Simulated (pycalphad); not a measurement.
## Phase fractions of Zn-46.87Sn (wt.%)

All values are pycalphad results on the COST 507 light-alloy database (1999) (1 atm), not direct measurements. The database dates from 1999; later assessments differ in places, in temperatures and in the compounds included. Amounts are mole fractions of atoms.

```json
[
 {"T (K)": "640", "LIQUID": "1.000", "HCP_ZN": "-", "BCT_A5": "-"},
 {"T (K)": "600", "LIQUID": "0.612", "HCP_ZN": "0.388", "BCT_A5": "-"},
 {"T (K)": "560", "LIQUID": "0.488", "HCP_ZN": "0.512", "BCT_A5": "-"},
 {"T (K)": "520", "LIQUID": "…", "HCP_ZN": "…", "BCT_A5": "-"},
 {"T (K)": "480", "LIQUID": "…", "HCP_ZN": "…", "BCT_A5": "-"},
 {"T (K)": "440", "LIQUID": "-", "HCP_ZN": "0.672", "BCT_A5": "0.328"},
 {"T (K)": "400", "LIQUID": "-", "HCP_ZN": "0.672", "BCT_A5": "0.328"},
 {"T (K)": "360", "LIQUID": "-", "HCP_ZN": "0.672", "BCT_A5": "0.328"},
 {"T (K)": "320", "LIQUID": "-", "HCP_ZN": "0.672", "BCT_A5": "0.328"}
]
```

Task: Complete the blanks.

Result: 
- 520, LIQUID: 0.423
- 520, HCP_ZN: 0.577
- 480, LIQUID: 0.384
- 480, HCP_ZN: 0.616

HCP_ZN is hcp (Zn); BCT_A5 is bct (Sn).
